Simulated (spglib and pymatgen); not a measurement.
**BaHIO in Pnma**

Space group Pnma (No. 62); a = 8.1353 Å, b = 4.5592 Å, c = 11.2234 Å, α = β = γ = 90.00°

```json
[
 {"atom": "Ba", "site": "4c", "symmetry": ".m.", "x": "0.1893", "y": "0.2500", "z": "0.9190"},
 {"atom": "H", "site": "4c", "symmetry": ".m.", "x": "0.2103", "y": "0.7500", "z": "0.0998"},
 {"atom": "I", "site": "4c", "symmetry": ".m.", "x": "0.4711", "y": "0.2500", "z": "0.1812"},
 {"atom": "O", "site": "4c", "symmetry": ".m.", "x": "0.1309", "y": "0.7500", "z": "0.0343"}
]
```

Question: Expand the sites to the full conventional cell.

Answer: 16 atoms, in fractional coordinates:

```csv
atom,x,y,z
Ba,0.1893,0.2500,0.9190
Ba,0.3107,0.7500,0.4190
Ba,0.6893,0.2500,0.5810
Ba,0.8107,0.7500,0.0810
H,0.2103,0.7500,0.0998
H,0.2897,0.2500,0.5998
H,0.7103,0.7500,0.4002
H,0.7897,0.2500,0.9002
I,0.0289,0.7500,0.6812
I,0.4711,0.2500,0.1812
I,0.5289,0.7500,0.8188
I,0.9711,0.2500,0.3188
O,0.1309,0.7500,0.0343
O,0.3691,0.2500,0.5343
O,0.6309,0.7500,0.4657
O,0.8691,0.2500,0.9657
```

The structure is the DFT-relaxed one (GGA, GGA+U or r2SCAN) of Materials Project entry mp-643384. By spglib and pymatgen, symprec 0.01 Å.
